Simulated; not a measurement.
A self-consistent single point of GaP (P1, 2 atoms in the cell) with the unnamed code.

Method of the run: HSE06, PAW files made with PBE (plane waves; the unnamed code).

```xyz
2
Lattice="0.0000 2.7258 2.7258 2.7258 0.0000 2.7258 2.7258 2.7258 0.0000" Properties=species:S:1:pos:R:3 pbc="T T T"
Ga    -0.0038     0.0045     0.0231
P      1.3667     1.3584     1.3398
```

Reference input (self-consistent single point, DFT, HSE06, plane waves, PAW files made with PBE): basis.ecutwfc = 30.9 Ry; kpoints.mp_grid.grid = 6 6 6; kpoints.mp_grid.shift = 0.5 0.5 0.5; hamiltonian.xc = hse06; hamiltonian.pseudopotentials = {kind: paw} (the program's default PAW files); scf.occupations.method = gaussian; scf.occupations.width = 0.0007 Ry. This run's input differs from it in these lines:

Input for the unnamed code:
```diff
@@ -10,3 +10,3 @@
 basis:
-  ecutwfc: 30.9 Ry
+  ecutwfc: 18.4 Ry
 kpoints:
```

Output (repeated stretches shortened):

```
   [... inner SCF lines left out ...]
SCF 1 stopped early in 5 iterations: F = -4538.541243 eV  dr2 = 4.37e-5
Functional: x = pbe(κ = 0.804, μ = 0.2195149727645171) + 0.25 (exact − pbe) at short range (hse, ω = 0.20786987370883472 Å⁻¹), c = pbe(β = 0.06672455060314922); HSE06 as pw.x's `hse` composes it (authors' and Libxc's form: `xc: wpbeh`)
Exchange kernel: α = 0.2500, screened, ω = 0.2079 Å⁻¹, Wigner–Seitz truncation, v(0) = 1046.4290 eV·Å³, q-mesh 6×6×6, nearest image of the exchange supercell L = 23.13 Å, pair-density grid 15×15×15, without the augmentation charges, whose exchange [...]
SCF 2 stopped early in 6 iterations: F = -4539.631235 eV  dr2 = 6.19e-7
hybrid outer 1: dexx = +7.670e-3 eV, tail = 4.18e-5 eV
Exchange kernel: α = 0.2500, screened, ω = 0.2079 Å⁻¹, Wigner–Seitz truncation, v(0) = 1046.4290 eV·Å³, q-mesh 6×6×6, nearest image of the exchange supercell L = 23.13 Å, pair-density grid 15×15×15, without the augmentation charges, whose exchange [...]
SCF 3 converged in 5 iterations: F = -4539.631426 eV  dr2 = 9.12e-10
hybrid outer 2: dexx = +5.534e-7 eV, tail = 2.04e-8 eV, Δε = 3.92e-3 eV (about 1.33e-4 eV left of the loop's levels), ΔF = 2.07e-4 eV/Å (tail 2.63e-4)
hybrid SCF converged: 2 outer / 11 inner (+5 warm-up), last move |dexx| = 5.53e-7 eV, tail = 2.04e-8 eV
Stability not checked (fock_operator)
Free energy (F): -4539.631426 eV
Frozen-core exchange: fock
Internal energy: -4539.631426 eV  (E = F + TS)
E sigma→0 (E₀):  -4539.631426 eV
Fermi energy:    7.832717 eV
--- Forces (eV/Å), atoms counted from 1 ---
  atom   1  Ga     0.06626568    -0.08473654    -0.48628427
  atom   2  P     -0.06626512     0.08473484     0.48628186
--- Stress (GPa, compression-positive) ---
        1.164751       1.458133       0.252487
        1.458133       1.163152      -0.201483
        0.252487      -0.201483       1.065814
  P = ⅓ Tr σ = 1.1312 GPa (11.312 kbar)
  The stress holds the Pulay correction. Without it, at fixed plane waves, as pw.x and ABINIT print it: P = -26.9044 GPa
```

The run converged, with 16 iterations in all over 3 SCF loops. Against the reference run the free energy rises by 486 meV/atom, the pressure goes from 0.75 to 1.13 GPa, the largest force stays at 0.498 eV/Å and the gap on the mesh goes from 2.407 to 2.421 eV.

The starting cell comes from a database of computed structures (which also holds hypothetical and non-ambient phases and stackings), without a prior relaxation at this level. Its atoms were displaced at random from the sites of space group no. 216. The unnamed code's pressure includes its estimate of the finite-basis (Pulay) stress. Without the estimate this run gives -26.90 GPa. The cutoff lies below the one recommended for these files. The shifted mesh does not hold Γ, so a gap read on it misses any band edge there.
